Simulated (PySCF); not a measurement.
Gas-phase reaction: 4 GeF3 + 3 GeH3F = 5 GeHF3 + 2 GeH2

Computed with PySCF and rigid-rotor harmonic-oscillator thermochemistry at 1 bar. † marks an energy on the PBE0/def2-TZVP geometry and frequencies; other levels use their own. CCSD(T) freezes the core. 6-31G* has spherical d functions here. Open shells (unrestricted): GeF3 (multiplicity 2); the rest are closed-shell singlets. B3LYP is the form with VWN-RPA correlation. Ge: all electrons, no relativistic terms. GeF3, GeHF3, GeH2: computed as isolated molecules; such fragments, hydroxides, amides, oligomers or adducts are transient or little studied in the gas. CCSD(T) isn't extrapolated to the basis-set limit; its ΔH°(298 K) is -318.7 kJ in def2-SVP and -307.5 kJ in def2-TZVPP. The harmonic model lacks anharmonicity and excited electronic states, which grow with temperature; levels with a mode under 35 cm⁻¹ are left out.

ΔH° and ΔS° at 298 K: B3LYP/6-31G* -264 kJ, -44 J/K; B3LYP/def2-TZVP† -247 kJ, -41 J/K; CCSD(T)/def2-SVP† -319 kJ, -41 J/K.

Q: With the heat capacities included, give log10 K (1 bar) at 500, 600, 1000, 1200, 2500 K from B3LYP/6-31G*, B3LYP/def2-TZVP†, CCSD(T)/def2-SVP†.

A: 
```csv
T (K),B3LYP/6-31G*,B3LYP/def2-TZVP†,CCSD(T)/def2-SVP†
500,25.3,23.7,31.2
600,20.8,19.4,25.7
1000,11.7,10.9,14.7
1200,9.4,8.8,11.9
2500,3.5,3.4,4.9
```
